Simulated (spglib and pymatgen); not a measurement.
Space group I4/mmm (No. 139); a = b = 6.7851 Å, c = 5.4473 Å, α = β = γ = 90.00°

```tsv
atom	site	symmetry	x	y	z
Tb	2a	4/mmm	0.0000	0.0000	0.0000
Ti	4d	-4m2	0.0000	0.5000	0.2500
Ga	8h	m.2m	0.3027	0.3027	0.0000
```

Task: Decompose the zone-centre vibrations into irreducible representations and say which are IR or Raman active.

Result: Point group 4/mmm, 7 atoms in the primitive cell, 21 modes. Γ = A1g + A2g + 2B1g + B2g + 2Eg + 3A2u + B1u + 4Eu. Acoustic: A2u + Eu. IR active: 2A2u + 3Eu. Raman active: A1g + 2B1g + B2g + 2Eg. Silent: A2g + B1u. (Labels as in phonopy's character tables, standard setting.)

Coordinates from mp-1025253 of the Materials Project (computed, not measured). Worked out with spglib and pymatgen to 0.01 Å.
